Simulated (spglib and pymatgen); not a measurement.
SrIn4Pd: a form to analyse

Space group Cmcm (No. 63); a = 4.595 Å, b = 17.191 Å, c = 7.522 Å, α = 90.00°, β = 90.00°, γ = 90.00°

```
atom  site  symmetry       x       y       z
----  ----  --------  ------  ------  ------
Sr      4c       m2m  0.0000  0.1238  0.2500
In      8f       m..  0.0000  0.3153  0.0510
In      4b     2/m..  0.0000  0.5000  0.0000
In      4c       m2m  0.0000  0.0694  0.7500
Pd      4c       m2m  0.0000  0.2251  0.7500
```

**Question.** List the spots of the zero-order Laue zone for the beam along [110].

**Answer.** one of each Friedel pair, out to 0.70 1/Å (kinematic intensities, thin crystal, no double diffraction; above 0.5 % of the strongest):

| hkl | g (1/Å) | d (Å) | I (%) |
|---|---|---|---|
| 002 | 0.266 | 3.761 | 0.5 |
| 1 -1 2 | 0.348 | 2.870 | 100 |
| 1 -1 -2 | 0.348 | 2.870 | 100 |
| 2 -2 0 | 0.450 | 2.220 | 2.3 |
| 1 -1 3 | 0.458 | 2.183 | 31 |
| 1 -1 -3 | 0.458 | 2.183 | 31 |
| 2 -2 1 | 0.470 | 2.129 | 2.8 |
| 2 -2 -1 | 0.470 | 2.129 | 2.8 |
| 004 | 0.532 | 1.881 | 89 |
| 1 -1 4 | 0.577 | 1.732 | 0.7 |
| 1 -1 -4 | 0.577 | 1.732 | 0.7 |
| 2 -2 3 | 0.602 | 1.662 | 3.4 |
| 2 -2 -3 | 0.602 | 1.662 | 3.4 |
| 1 -1 5 | 0.702 | 1.425 | 2.8 |
| 1 -1 -5 | 0.702 | 1.425 | 2.8 |

The structure is the DFT-relaxed one (GGA, GGA+U or r2SCAN) of Materials Project entry mp-19991. By spglib and pymatgen, symprec 0.01 Å.
